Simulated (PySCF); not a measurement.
Here is a job for PySCF.
```python
from pyscf import gto, scf, dft

mol = gto.Mole()
mol.atom = '''
    Cl   -0.52926853   -1.75353596    0.00950128
    Ge    0.51023595    0.00349385    0.01673165
    Cl   -0.55166456    1.74622465   -0.03833428
    H     2.04831220    0.01248926   -0.04525172
'''
mol.basis = 'sto-3g'
mol.charge = 1
mol.verbose = 4
mol.build()

mf = dft.RKS(mol)
mf.xc = 'bhandhlyp'
mf = mf.density_fit(auxbasis='def2-universal-jkfit')
mf.kernel()
```

**Question.** What is the computed total energy (DF-BHANDHLYP/STO-3G in PySCF)?

**Answer.** -2963.9374 Eh

**Question.** Predict the HOMO-LUMO gap from DF-BHANDHLYP/STO-3G.

**Answer.** 8.56 eV

**Question.** Give the nuclear repulsion energy at the level DF-BHANDHLYP/STO-3G.

**Answer.** 342.4695 Eh
